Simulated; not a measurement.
Input file for AlF, SMILES [Al][F] (connectivity only; charge and spin as stated), neutral, multiplicity 1, PBE/def2-TZVPD. Coordinates come from a PBE0-D3(BJ)/def2-TZVPD optimisation.

Input for the program:
```yaml
crystal:
  periodic: [false, false, false]
  atoms:
    - {symbol: Al, position_ang: [0.00000000, 0.00000000, -0.68126067]}
    - {symbol: F, position_ang: [0.00000000, 0.00000000, 0.98404318]}
basis:
  gaussian:
    orbitals: def2-TZVPD
hamiltonian:
  xc: {name: PBE}
```

It prints:

```
Functional definition: PBE
integrals: 0.01 GiB planned
461 factors; their error is unknown
mean field: 0.15 GiB planned
mean field evaluation 1: about -9307.6742 eV, gradient 4.4e1 eV
mean field evaluation 2: about -9255.6229 eV, gradient 1.8e2 eV
mean field evaluation 4: about -9310.5407 eV, gradient 3.7e0 eV
mean field evaluation 8: about -9310.5647 eV, gradient 3.2e-2 eV
mean field -9310.56470095 eV, -342.1569418325 hartree, gradient 8.0e-5 eV, S^2 0.000000; 0 other end points of the search recorded, 0 dependent functions left out
reference -9310.56473545 eV, -342.1569431004 hartree; 11, 11 occupied and 72, 72 virtual orbitals, 461 factors
Total energy: -9310.56473545 eV, -342.1569431004 hartree
```

The calculation finished and met its thresholds.
